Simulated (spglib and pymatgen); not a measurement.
YbAlB4: a form to analyse

Space group Pbam (No. 55); a = 6.003 Å, b = 11.617 Å, c = 3.476 Å, α = β = γ = 90.00°

```
atom  site  symmetry       x       y       z
----  ----  --------  ------  ------  ------
Yb      4g       ..m  0.1283  0.1504  0.0000
Al      4g       ..m  0.1398  0.4087  0.0000
B       4h       ..m  0.2896  0.3128  0.5000
B       4h       ..m  0.3656  0.4691  0.5000
B       4h       ..m  0.3863  0.0469  0.5000
B       4h       ..m  0.4744  0.1925  0.5000
```

Problem. Compute the powder pattern for Cu Kα1 radiation (λ = 1.54056 Å).

Solution. Simulated powder pattern, Cu Kα1, λ = 1.54056 Å (kinematic, ideal powder, no thermal factors, no anomalous dispersion; the 30 strongest lines at most, above 1 %, up to 2θ = 90°):

```json
[
 {"2θ (°)": "15.24", "d (Å)": "5.809", "I/Imax (%)": "15", "hkl": "(020)"},
 {"2θ (°)": "16.61", "d (Å)": "5.333", "I/Imax (%)": "42", "hkl": "(110)"},
 {"2θ (°)": "21.27", "d (Å)": "4.174", "I/Imax (%)": "81", "hkl": "(120)"},
 {"2θ (°)": "25.61", "d (Å)": "3.476", "I/Imax (%)": "81", "hkl": "(001)"},
 {"2θ (°)": "27.38", "d (Å)": "3.254", "I/Imax (%)": "56", "hkl": "(130)"},
 {"2θ (°)": "30.68", "d (Å)": "2.912", "I/Imax (%)": "26", "hkl": "(111)"},
 {"2θ (°)": "30.74", "d (Å)": "2.906", "I/Imax (%)": "80", "hkl": "(210)"},
 {"2θ (°)": "30.76", "d (Å)": "2.904", "I/Imax (%)": "41", "hkl": "(040)"},
 {"2θ (°)": "33.52", "d (Å)": "2.671", "I/Imax (%)": "66", "hkl": "(121)"},
 {"2θ (°)": "34.27", "d (Å)": "2.614", "I/Imax (%)": "20", "hkl": "(140)"},
 {"2θ (°)": "37.84", "d (Å)": "2.376", "I/Imax (%)": "62", "hkl": "(131)"},
 {"2θ (°)": "40.42", "d (Å)": "2.230", "I/Imax (%)": "100", "hkl": "(211)"},
 {"2θ (°)": "40.44", "d (Å)": "2.229", "I/Imax (%)": "51", "hkl": "(041)"},
 {"2θ (°)": "43.27", "d (Å)": "2.089", "I/Imax (%)": "29", "hkl": "(141)"},
 {"2θ (°)": "46.30", "d (Å)": "1.959", "I/Imax (%)": "18", "hkl": "(231)"},
 {"2θ (°)": "48.05", "d (Å)": "1.892", "I/Imax (%)": "13", "hkl": "(320)"},
 {"2θ (°)": "49.57", "d (Å)": "1.837", "I/Imax (%)": "33", "hkl": "(250)"},
 {"2θ (°)": "51.35", "d (Å)": "1.778", "I/Imax (%)": "15", "hkl": "(330)"},
 {"2θ (°)": "52.62", "d (Å)": "1.738", "I/Imax (%)": "22", "hkl": "(002)"},
 {"2θ (°)": "55.23", "d (Å)": "1.662", "I/Imax (%)": "12", "hkl": "(321)"},
 {"2θ (°)": "56.62", "d (Å)": "1.624", "I/Imax (%)": "35", "hkl": "(251)"},
 {"2θ (°)": "57.38", "d (Å)": "1.604", "I/Imax (%)": "13", "hkl": "(122)"},
 {"2θ (°)": "58.24", "d (Å)": "1.583", "I/Imax (%)": "17", "hkl": "(331)"},
 {"2θ (°)": "60.33", "d (Å)": "1.533", "I/Imax (%)": "13", "hkl": "(132)"},
 {"2θ (°)": "62.18", "d (Å)": "1.492", "I/Imax (%)": "23", "hkl": "(212)"},
 {"2θ (°)": "64.02", "d (Å)": "1.453", "I/Imax (%)": "14", "hkl": "(171)+(420)"},
 {"2θ (°)": "67.98", "d (Å)": "1.378", "I/Imax (%)": "15", "hkl": "(401)"},
 {"2θ (°)": "72.17", "d (Å)": "1.308", "I/Imax (%)": "14", "hkl": "(181)"},
 {"2θ (°)": "75.19", "d (Å)": "1.263", "I/Imax (%)": "19", "hkl": "(252)"},
 {"2θ (°)": "76.45", "d (Å)": "1.245", "I/Imax (%)": "15", "hkl": "(441)"}
]
```

The structure is the DFT-relaxed one (GGA, GGA+U or r2SCAN) of Materials Project entry mp-1191244. By spglib and pymatgen, symprec 0.01 Å.
